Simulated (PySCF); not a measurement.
Gas-phase reaction: SnH₄ + C₄H₈ (trans-2-butene) ⇌ Sn(CH₃)₄

Energies from PySCF (xtb for GFN2), thermal terms from the rigid-rotor harmonic-oscillator model, ideal gas at 1 bar. † marks an energy on the PBE0/def2-TZVP geometry and frequencies; other levels use their own. MP2 and CCSD(T) freeze the core. All species are closed-shell singlets. Sn: scalar-relativistic def2 core potential, no spin-orbit coupling. MP2 isn't extrapolated to the basis-set limit. CCSD(T) isn't extrapolated to the basis-set limit.

```csv
level,"ΔH°(298 K), kJ"
CCSD(T)/def2-SVP†,-109
GFN2-xTB,65
HF/def2-TZVP†,(withheld)
MP2/def2-SVP†,-133
MP2/def2-TZVPP†,(withheld)
PBE/def2-TZVP†,-142
r2SCAN/def2-TZVP†,-153
LDA/def2-TZVP†,(withheld)
ωB97X-V/def2-TZVP†,(withheld)
```

Problem. What belongs in the gaps?

Solution. 
- HF/def2-TZVP†, ΔH°(298 K), kJ: -104
- MP2/def2-TZVPP†, ΔH°(298 K), kJ: -190
- LDA/def2-TZVP†, ΔH°(298 K), kJ: -148
- ωB97X-V/def2-TZVP†, ΔH°(298 K), kJ: -155
